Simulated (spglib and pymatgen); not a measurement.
Sr3LiBiO6: a form to analyse

Space group Cc (No. 9); a = 9.6689 Å, b = 10.1027 Å, c = 6.9907 Å, α = 90.00°, β = 93.35°, γ = 90.00°

```
atom  site  symmetry       x       y       z
----  ----  --------  ------  ------  ------
Li      4a         1  0.4890  0.7390  0.2721
Sr      4a         1  0.3226  0.4257  0.1032
Sr      4a         1  0.1749  0.0754  0.9003
Sr      4a         1  0.0000  0.5990  0.2514
Bi      4a         1  0.2505  0.2498  0.4990
O       4a         1  0.0624  0.1456  0.5450
O       4a         1  0.2367  0.1850  0.2085
O       4a         1  0.1285  0.4204  0.4236
O       4a         1  0.4346  0.3580  0.4510
O       4a         1  0.2687  0.6866  0.2921
O       4a         1  0.3693  0.0787  0.5794
```

Q: Which lines does a powder of this crystal give with Cu Kα radiation (λ = 1.54184 Å)?

A: Simulated powder pattern, Cu Kα, λ = 1.54184 Å (kinematic, ideal powder, no thermal factors, no anomalous dispersion; the 30 strongest lines at most, above 1 %, up to 2θ = 90°):

| 2θ (°) | I/Imax (%) | hkl |
|---|---|---|
| 17.59 | 18 | (-1 1 1) |
| 18.35 | 96 | (111) |
| 18.38 | 49 | (200) |
| 25.53 | 43 | (220)+(002) |
| 29.09 | 50 | (221)+(112) |
| 29.13 | 25 | (310) |
| 30.67 | 100 | (-1 3 1) |
| 30.73 | 49 | (-2 0 2) |
| 31.13 | 15 | (131) |
| 31.15 | 16 | (022) |
| 31.21 | 15 | (-3 1 1) |
| 37.20 | 19 | (222) |
| 37.26 | 9.8 | (400) |
| 40.30 | 17 | (240) |
| 40.35 | 36 | (-1 1 3)+(-3 3 1) |
| 41.43 | 31 | (331)+(113) |
| 41.47 | 15 | (420) |
| 42.77 | 18 | (241) |
| 42.80 | 17 | (023) |
| 42.85 | 17 | (-4 2 1) |
| 44.27 | 10 | (042) |
| 50.56 | 14 | (313) |
| 50.57 | 15 | (422) |
| 50.60 | 14 | (511) |
| 54.50 | 10 | (060) |
| 54.60 | 20 | (-3 3 3) |
| 60.30 | 19 | (224)+(442) |
| 60.39 | 9.8 | (620) |
| 63.87 | 17 | (-2 6 2) |
| 69.20 | 10 | (551)+(115) |

The structure is the DFT-relaxed one (GGA, GGA+U or r2SCAN) of Materials Project entry mp-1218428. Analysis: spglib and pymatgen, 0.01 Å.
